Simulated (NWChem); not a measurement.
Species: C2H7NSi; SMILES C/N=C\[SiH3]

All runs: NWChem. Coordinates come from a PBE-D3(BJ)/def2-SVP optimisation. Level: M06-2X/def2-SVP with SMD (1 M gas to 1 M solution), gas-phase geometry. Reactions with the solvent are ignored.

Question: Order these by “solvation free energy (kcal/mol)”, lowest first: ethylene glycol; ethyl acetate; 2-propanol; water.

Answer: 2-propanol (-2.8), ethyl acetate (-2.3), water (-1.6), ethylene glycol (-0.8)
